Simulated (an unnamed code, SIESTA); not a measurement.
## TaTi (P1, 2 atoms in the cell) computed with different codes at matched settings

Self-consistent single point.

```yaml
crystal:
  lattice:
    - [1.63288, -2.29750, 0.00000]
    - [1.63288, 2.29750, 0.00000]
    - [0.00000, 0.00000, 4.68413]
  atoms:
    - { symbol: Ti, position: [0.49206, 0.48269, 0.49933] }
    - { symbol: Ta, position: [0.00794, 0.01731, 0.00068] }
```

Shared settings, as the unnamed code writes them: kpoints.mp_grid.grid = 8 8 5; magnetization.spin_orbit = true; scf.occupations.method = gaussian; scf.occupations.width = 0.0147 Ry. Potentials and cutoffs stand in the table.

```json
[
 {"code": "SIESTA", "model": "GGA PBEsol with spin-orbit coupling, numerical atomic orbitals DZP, PseudoDojo PBEsol fully relativistic norm-conserving potentials (rewritten from UPF to PSML)", "pressure (GPa)": "–", "largest force (eV/Å)": "0.367", "cutoff": "grid 350 Ry"},
 {"code": "unnamed code", "model": "PBEsol with spin-orbit coupling, PAW files made with PBE", "pressure (GPa)": "-4.68", "largest force (eV/Å)": "0.324", "cutoff": "default"}
]
```

A dash marks a value that a program does not give, or that is left out as unsure.

The spread over the programs that give each value: largest force within 0.043 eV/Å.

SIESTA uses small atom-centred bases, whose incompleteness enters pressures, forces and empty levels differently from a plane-wave cutoff.

The starting cell comes from a database of computed structures (which also holds hypothetical and non-ambient phases and stackings), without a prior relaxation at this level. Its atoms were displaced at random from the sites of space group no. 65.

Keys are those of the unnamed code.
